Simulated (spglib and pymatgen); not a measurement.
Simulated powder pattern, Co Kα, λ = 1.79026 Å (kinematic, ideal powder, no thermal factors, no anomalous dispersion; the 14 strongest lines at most, above 1 %, up to 2θ = 90°):

| 2θ (°) | I/Imax (%) |
|---|---|
| 29.12 | 18 |
| 31.53 | 100 |
| 34.20 | 24 |
| 35.52 | 31 |
| 37.08 | 42 |
| 41.64 | 23 |
| 46.57 | 44 |
| 52.29 | 30 |
| 55.22 | 15 |
| 58.41 | 12 |
| 61.31 | 14 |
| 65.83 | 9.6 |
| 67.40 | 12 |
| 72.04 | 10 |

Task: Which structure gives this pattern?
(A) Rb2Mn3S4, Ibam (No. 72), a = 6.0073 Å, b = 11.3395 Å, c = 13.7468 Å, α = β = γ = 90.00°
(B) Rb3MnF7, P4/mbm (No. 127), a = b = 7.9630 Å, c = 5.8683 Å, α = β = γ = 90.00°
(C) Rb2Mn3Se4, Ibam (No. 72), a = 6.2046 Å, b = 11.8567 Å, c = 14.2410 Å, α = β = γ = 90.00°
(D) RbMnO4, Pnma (No. 62), a = 9.4982 Å, b = 5.6437 Å, c = 7.5893 Å, α = β = γ = 90.00°

Result: B, Rb3MnF7, P4/mbm (No. 127), a = b = 7.9630 Å, c = 5.8683 Å, α = β = γ = 90.00°

Other candidates: RbMnO4, DFT-relaxed, Materials Project mp-18301; Rb2Mn3Se4, DFT-relaxed, Materials Project mp-4052; Rb2Mn3S4, DFT-relaxed, Materials Project mp-1105776.

Structure: Materials Project mp-18408, relaxed with DFT. Worked out with spglib and pymatgen to 0.01 Å.
